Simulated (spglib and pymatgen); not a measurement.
## EuMgF$_{4}$ in Cmcm

Space group Cmcm (No. 63); a = 4.085 Å, b = 14.959 Å, c = 5.608 Å, α = β = γ = 90.00°

```json
[
 {"atom": "Eu", "site": "4c", "symmetry": "m2m", "x": "0.0000", "y": "0.6670", "z": "0.2500"},
 {"atom": "Mg", "site": "4c", "symmetry": "m2m", "x": "0.0000", "y": "0.0886", "z": "0.7500"},
 {"atom": "F", "site": "4a", "symmetry": "2/m..", "x": "0.0000", "y": "0.0000", "z": "0.0000"},
 {"atom": "F", "site": "8f", "symmetry": "m..", "x": "0.0000", "y": "0.1870", "z": "0.5034"},
 {"atom": "F", "site": "4c", "symmetry": "m2m", "x": "0.0000", "y": "0.3992", "z": "0.2500"}
]
```

In the conventional cell, repeated periodically, the F atom at (0.0000, 0.0000, 0.0000) of the first cell is replaced by Sc; no atom relaxes.

Problem. Which space group has the crystal after this change?

Solution. Monoclinic, point group 2/m (order 4, from 8), Pearson symbol mP24. (No energy is implied.) Sites in one of the equivalent settings:

Space group P2/m (No. 10); a = 5.608 Å, b = 4.085 Å, c = 14.959 Å, α = β = γ = 90.00°

| atom | site | symmetry | x | y | z |
|---|---|---|---|---|---|
| Eu | 2n | m | 0.2500 | 0.5000 | 0.1670 |
| Eu | 2m | m | 0.2500 | 0.0000 | 0.6670 |
| Mg | 2m | m | 0.7500 | 0.0000 | 0.0886 |
| Mg | 2n | m | 0.2500 | 0.5000 | 0.4114 |
| Sc | 1a | 2/m | 0.0000 | 0.0000 | 0.0000 |
| F | 1d | 2/m | 0.5000 | 0.0000 | 0.0000 |
| F | 2m | m | 0.5034 | 0.0000 | 0.1870 |
| F | 2n | m | 0.4966 | 0.5000 | 0.3130 |
| F | 2n | m | 0.0034 | 0.5000 | 0.3130 |
| F | 2m | m | 0.0034 | 0.0000 | 0.8130 |
| F | 2m | m | 0.2500 | 0.0000 | 0.3992 |
| F | 2n | m | 0.7500 | 0.5000 | 0.1008 |
| F | 1f | 2/m | 0.0000 | 0.5000 | 0.5000 |
| F | 1h | 2/m | 0.5000 | 0.5000 | 0.5000 |

The structure is the DFT-relaxed one (GGA, GGA+U or r2SCAN) of Materials Project entry mp-9539. Worked out with spglib and pymatgen to 0.01 Å.
